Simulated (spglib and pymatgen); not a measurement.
## Rb2MnS2: a form to analyse

Input:

```xyz
10
Lattice="-3.5449 6.6234 3.1948 3.5449 -6.6234 3.1948 3.5449 6.6234 -3.1948" Properties=species:S:1:pos:R:3 pbc="T T T"
Rb     1.1399     8.5829     0.0000
Rb     2.4050    -1.9595     3.1948
Rb     1.1399     4.6640     3.1948
Rb     2.4050     1.9595     0.0000
Mn     0.0000     0.0000     1.5974
Mn     0.0000     0.0000     4.7922
S      2.2348     5.3059     0.0000
S      1.3100     1.3175     3.1948
S      5.7797     1.3175     0.0000
S     -2.2348     5.3059     3.1948
```

Task: What is the symmetry of this crystal? Give space group, standard cell and sites.

Result: Orthorhombic, point group mmm, Pearson symbol oI20; the primitive cell holds 10 atoms. Sites, in one of the equivalent choices of origin:

Space group Ibam (No. 72); a = 7.090 Å, b = 13.247 Å, c = 6.390 Å, α = β = γ = 90.00°

```json
[
 {"atom": "Rb", "site": "8j", "symmetry": "..m", "x": "0.3392", "y": "0.1479", "z": "0.0000"},
 {"atom": "Mn", "site": "4a", "symmetry": "222", "x": "0.0000", "y": "0.0000", "z": "0.2500"},
 {"atom": "S", "site": "8j", "symmetry": "..m", "x": "0.3152", "y": "0.4005", "z": "0.0000"}
]
```

Structure: Materials Project mp-8714, relaxed with DFT. (spglib and pymatgen; tolerance 0.01 Å.)
